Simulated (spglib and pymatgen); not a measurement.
Simulated powder pattern, Cu Kα, λ = 1.54184 Å (kinematic, ideal powder, no thermal factors, no anomalous dispersion; the 14 strongest lines at most, above 1 %, up to 2θ = 90°):

```json
[
 {"2θ (°)": "31.11", "I/Imax (%)": "34"},
 {"2θ (°)": "31.14", "I/Imax (%)": "85"},
 {"2θ (°)": "36.94", "I/Imax (%)": "55"},
 {"2θ (°)": "37.03", "I/Imax (%)": "100"},
 {"2θ (°)": "40.93", "I/Imax (%)": "75"},
 {"2θ (°)": "40.98", "I/Imax (%)": "27"},
 {"2θ (°)": "45.19", "I/Imax (%)": "27"},
 {"2θ (°)": "45.48", "I/Imax (%)": "20"},
 {"2θ (°)": "51.29", "I/Imax (%)": "24"},
 {"2θ (°)": "56.30", "I/Imax (%)": "14"},
 {"2θ (°)": "64.87", "I/Imax (%)": "14"},
 {"2θ (°)": "64.93", "I/Imax (%)": "24"},
 {"2θ (°)": "66.61", "I/Imax (%)": "23"},
 {"2θ (°)": "88.72", "I/Imax (%)": "16"}
]
```

Q: Pick the candidate that matches the pattern.
A. TbSi3Rh, I4mm (No. 107), a = b = 4.1586 Å, c = 9.7558 Å, α = β = γ = 90.00°
B. CeSi2Rh3, Imma (No. 74), a = 7.1246 Å, b = 9.7340 Å, c = 5.6030 Å, α = β = γ = 90.00°
C. CeSi2Rh, Cmcm (No. 63), a = 4.2016 Å, b = 16.8513 Å, c = 4.1591 Å, α = β = γ = 90.00°
D. Ce(SiRh)2, I4/mmm (No. 139), a = b = 4.0982 Å, c = 10.0827 Å, α = β = γ = 90.00°

A: B, CeSi2Rh3, Imma (No. 74), a = 7.1246 Å, b = 9.7340 Å, c = 5.6030 Å, α = β = γ = 90.00°

Other candidates: CeSi2Rh, DFT-relaxed, Materials Project mp-1025411; Ce(SiRh)2, DFT-relaxed, Materials Project mp-4090; TbSi3Rh, DFT-relaxed, Materials Project mp-1068827.

Coordinates from mp-1213768 of the Materials Project (computed, not measured). (spglib and pymatgen; tolerance 0.01 Å.)
